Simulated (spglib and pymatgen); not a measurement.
Space group Pmma (No. 51); a = 4.477 Å, b = 2.734 Å, c = 4.958 Å, α = β = γ = 90.00°

| atom | site | symmetry | x | y | z |
|---|---|---|---|---|---|
| Mo | 2e | mm2 | 0.2500 | 0.0000 | 0.1618 |
| Pt | 2f | mm2 | 0.2500 | 0.5000 | 0.6627 |

**Question.** Do the factor-group analysis of the Γ-point phonons.

**Answer.** Point group mmm, 4 atoms in the primitive cell, 12 modes. Γ = 2Ag + 2B2g + 2B3g + 2B1u + 2B2u + 2B3u. Acoustic: B1u + B2u + B3u. IR active: B1u + B2u + B3u. Raman active: 2Ag + 2B2g + 2B3g. Silent: none. (Labels as in phonopy's character tables, standard setting.)

Coordinates from mp-999502 of the Materials Project (computed, not measured). Analysis: spglib and pymatgen, 0.01 Å.
